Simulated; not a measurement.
The lowest singlet and triplet of C2H2 (SMILES [C]=C); geometries from B3LYP-D3(BJ)/def2-TZVP, each state relaxed from the structure named, with no frequency check.
Singlet at the triplet's geometry (charge 0, multiplicity 1):
```json
[
 {"atom": "C", "x (Å)": "0.8289", "y (Å)": "-0.0094", "z (Å)": "0.0001"},
 {"atom": "C", "x (Å)": "-0.4801", "y (Å)": "0.0054", "z (Å)": "0.0000"},
 {"atom": "H", "x (Å)": "-1.0358", "y (Å)": "0.9448", "z (Å)": "-0.0006"},
 {"atom": "H", "x (Å)": "-1.0569", "y (Å)": "-0.9211", "z (Å)": "0.0004"}
]
```

A positive gap puts the triplet lower; no zero-point energy. R- takes a restricted singlet. U- takes an unrestricted singlet (broken symmetry where lower, unprojected). The triplet is unrestricted in single-reference levels. Active spaces average the two states.

Frozen-core correlation.

Run with Gaussian orbitals.

| level | gap E(singlet) − E(triplet), vertical, at the triplet's geometry (eV) |
|---|---|
| R-HF/cc-pVDZ | -0.878 |
| U-HF/cc-pVTZ (spin-contaminated) | -0.923 |
| R-HF/cc-pVQZ | -0.904 |
| U-SVWN5/def2-TZVPP | -2.024 |
| R-B2PLYP/def2-TZVPP | -2.047 |
| R-MP2/cc-pVQZ | -2.238 |
| U-CCSD/cc-pVTZ (spin-contaminated) | (withheld) |
| U-CCSD(T)/cc-pVDZ (spin-contaminated) | (withheld) |
| SC-NEVPT2 on SA-CASSCF(4,4)/cc-pVQZ | -2.061 |

What belongs in the gaps?


- U-CCSD/cc-pVTZ (spin-contaminated), gap E(singlet) − E(triplet), vertical, at the triplet's geometry (eV): -1.926
- U-CCSD(T)/cc-pVDZ (spin-contaminated), gap E(singlet) − E(triplet), vertical, at the triplet's geometry (eV): -1.869

Doubts at one or more of the structures used: a restricted determinant that unrestricted orbitals would lower (R-HF/cc-pVDZ, R-HF/cc-pVQZ, R-MP2/cc-pVQZ); a spin-contaminated determinant (R-HF/cc-pVDZ, R-HF/cc-pVQZ, R-MP2/cc-pVQZ); T1 above 0.05 (U-CCSD/cc-pVTZ (spin-contaminated), U-CCSD(T)/cc-pVDZ (spin-contaminated)).
